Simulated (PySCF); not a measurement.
Gas-phase reaction: GeF3 + 2 BrF → GeBr2 + 5 F

Computed with PySCF and rigid-rotor harmonic-oscillator thermochemistry at 1 bar. † marks an energy on the PBE0/def2-TZVP geometry and frequencies. MP2 and CCSD(T) freeze the core. Open shells (unrestricted): GeF3 (multiplicity 2), F (multiplicity 2, electronic degeneracy 6); the rest are closed-shell singlets. Spin-orbit splitting is ignored; it lowers the true energy and changes the entropy of F. Br, Ge: all electrons, no relativistic terms. GeF3: computed as isolated molecules; such fragments, hydroxides, amides, oligomers or adducts are transient or little studied in the gas. MP2 isn't extrapolated to the basis-set limit; its ΔH°(298 K) is 1125.2 kJ in def2-SVP and 1253.0 kJ in def2-TZVPP. CCSD(T) isn't extrapolated to the basis-set limit; its ΔH°(298 K) is 1018.0 kJ in def2-SVP and 1137.5 kJ in def2-TZVPP. The harmonic model lacks anharmonicity and excited electronic states, which grow with temperature; levels with a mode under 35 cm⁻¹ are left out. Soft modes under 120 cm⁻¹ make the harmonic entropy rough for GeBr2.

ΔH° and ΔS° at 298 K: BLYP/def2-TZVP† 1242 kJ, 364 J/K; CCSD(T)/def2-TZVPP† 1138 kJ, 364 J/K; MP2/def2-TZVPP† 1253 kJ, 364 J/K; ωB97M-V/def2-TZVP† 1182 kJ, 364 J/K.

Problem. With the heat capacities included, give log10 K (1 bar) at 500, 1000, 1400, 1600, 1800 K from BLYP/def2-TZVP†, CCSD(T)/def2-TZVPP†, MP2/def2-TZVPP†, ωB97M-V/def2-TZVP†.

Solution. 
```json
[
 {"T (K)": "500", "BLYP/def2-TZVP†": "-110.6", "CCSD(T)/def2-TZVPP†": "-99.7", "MP2/def2-TZVPP†": "-111.7", "ωB97M-V/def2-TZVP†": "-104.4"},
 {"T (K)": "1000", "BLYP/def2-TZVP†": "-45.4", "CCSD(T)/def2-TZVPP†": "-39.9", "MP2/def2-TZVPP†": "-45.9", "ωB97M-V/def2-TZVP†": "-42.3"},
 {"T (K)": "1400", "BLYP/def2-TZVP†": "-26.7", "CCSD(T)/def2-TZVPP†": "-22.8", "MP2/def2-TZVPP†": "-27.1", "ωB97M-V/def2-TZVP†": "-24.5"},
 {"T (K)": "1600", "BLYP/def2-TZVP†": "-20.8", "CCSD(T)/def2-TZVPP†": "-17.4", "MP2/def2-TZVPP†": "-21.2", "ωB97M-V/def2-TZVP†": "-18.9"},
 {"T (K)": "1800", "BLYP/def2-TZVP†": "-16.3", "CCSD(T)/def2-TZVPP†": "-13.2", "MP2/def2-TZVPP†": "-16.6", "ωB97M-V/def2-TZVP†": "-14.5"}
]
```
